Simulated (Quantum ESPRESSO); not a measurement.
Field gradients of BaSrO2 from a PBE PAW density (pw.x of a modified build of Quantum ESPRESSO, JTH datasets) with the all-electron reconstruction of Petrilli and co-workers, 22.5 Ha, k-mesh 7×7×4 through Γ:

```
CELL_PARAMETERS angstrom
      3.70528     0.00000     0.00000
     -1.85264     3.20886     0.00000
      0.00000     0.00000     6.47183
ATOMIC_POSITIONS crystal
  Sr 0.33333 0.66667 0.25000
  Ba 0.66667 0.33333 0.75000
  O  0.00000 0.00000 0.48726
  O  0.00000 0.00000 0.01274
```
The cell was made here from a computed Materials Project entry: one of 2 Ba replaced by Sr, cell and atoms relaxed (PBE without dispersion, pw.x of Quantum ESPRESSO, symmetry kept). The parent is BaO in P6₃/mmc; whether this form has been observed was not checked. The swapped cell is a model, not a known phase. Stability against distortions was not tested.

Vzz is the sum of three terms, each taken along its main axis: the smooth valence density, the ions (nucleus and frozen core) with the augmentation charges of all other spheres, and the all-electron minus smooth density in the atom's own sphere. The split hangs on the datasets.  Cores are frozen. Against all-electron runs on small test molecules, this scheme's |Vzz| missed by −2 to +6 % on O. Sr, Ba had no test against all-electron runs. Spin–orbit coupling is left out, a limit on Ba.

```csv
site,smooth valence density,ions and other spheres,own sphere,Vzz (a.u.)
Sr (atom 1),-0.013,0.008,___,___
Ba (atom 2),-0.009,-0.014,___,___
"O (atoms 3, 4)",-0.064,0.053,___,___
```

### Question
Some entries are withheld; supply them.

### Answer

- Sr (atom 1), own sphere: -0.311
- Sr (atom 1), Vzz (a.u.): -0.316
- Ba (atom 2), own sphere: -1.754
- Ba (atom 2), Vzz (a.u.): -1.777
- O (atoms 3, 4), own sphere: -0.040
- O (atoms 3, 4), Vzz (a.u.): -0.050
